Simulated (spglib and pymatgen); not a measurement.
```
CELL_PARAMETERS angstrom
     -4.82303     4.82303     2.44856
      4.82303    -4.82303     2.44856
      4.82303     4.82303    -2.44856
ATOMIC_POSITIONS crystal
  Si 0.83278 0.66722 0.50000
  Si 0.16722 0.33278 0.50000
  Si 0.66722 0.16722 0.83444
  Si 0.33278 0.83278 0.16556
  Si 0.75000 0.75000 0.00000
  Si 0.25000 0.25000 0.00000
  Mo 0.92306 0.22388 0.14694
  Mo 0.07694 0.77612 0.85306
  Mo 0.22388 0.07694 0.30082
  Mo 0.77612 0.92306 0.69918
  Mo 0.57694 0.72388 0.30082
  Mo 0.42306 0.27612 0.69918
  Mo 0.27612 0.57694 0.85306
  Mo 0.72388 0.42306 0.14694
  Mo 0.25000 0.75000 0.50000
  Mo 0.75000 0.25000 0.50000
```

### Question
Write the same structure as an XYZ file.

### Answer

```xyz
16
Lattice="-4.8230 4.8230 2.4486 4.8230 -4.8230 2.4486 4.8230 4.8230 -2.4486" Properties=species:S:1:pos:R:3 pbc="T T T"
Si     1.6130     3.2100     2.4486
Si     3.2100     1.6130     0.0000
Si     1.6130     6.4360     0.0000
Si     3.2100    -1.6130     2.4486
Si     0.0000     0.0000     3.6728
Si     0.0000     0.0000     1.2243
Mo    -2.6635     4.0809     2.4486
Mo     7.4865     0.7422     0.0000
Mo     0.7422     2.1596     0.0000
Mo     4.0809     2.6635     2.4486
Mo     2.1596     0.7422     2.4486
Mo     2.6635     4.0809     0.0000
Mo     5.5652     2.6635     0.0000
Mo    -0.7422     2.1596     2.4486
Mo     4.8230     0.0000     1.2243
Mo     0.0000     4.8230     1.2243
```

Structure: Materials Project mp-1332, relaxed with DFT. (spglib and pymatgen; tolerance 0.01 Å.)
